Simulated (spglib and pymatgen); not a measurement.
MnNiP in P-62m

Space group P-62m (No. 189); a = 5.854 Å, b = 5.854 Å, c = 3.464 Å, α = 90.00°, β = 90.00°, γ = 120.00°

| atom | site | symmetry | x | y | z |
|---|---|---|---|---|---|
| Mn | 3f | m2m | 0.0000 | 0.6004 | 0.0000 |
| Ni | 3g | m2m | 0.7424 | 0.7424 | 0.5000 |
| P | 1a | -62m | 0.0000 | 0.0000 | 0.0000 |
| P | 2d | -6.. | 0.3333 | 0.6667 | 0.5000 |

In the conventional cell, repeated periodically, the P atom at (0.3333, 0.6667, 0.5000) of the first cell is replaced by Sc; no atom relaxes.

Question: Give the symmetry of the changed crystal and its independent sites.

Answer: Hexagonal, point group -6 (order 6, from 12), Pearson symbol hP9. (No energy is implied.) Sites in one of the equivalent settings:

Space group P-6 (No. 174); a = b = 5.854 Å, c = 3.464 Å, α = β = 90.00°, γ = 120.00°

| atom | site | symmetry | x | y | z |
|---|---|---|---|---|---|
| Mn | 3j | m.. | 0.0000 | 0.6004 | 0.0000 |
| Ni | 3k | m.. | 0.7424 | 0.7424 | 0.5000 |
| P | 1a | -6.. | 0.0000 | 0.0000 | 0.0000 |
| Sc | 1d | -6.. | 0.3333 | 0.6667 | 0.5000 |
| P | 1f | -6.. | 0.6667 | 0.3333 | 0.5000 |

Coordinates from mp-975423 of the Materials Project (computed, not measured). Analysis: spglib and pymatgen, 0.01 Å.
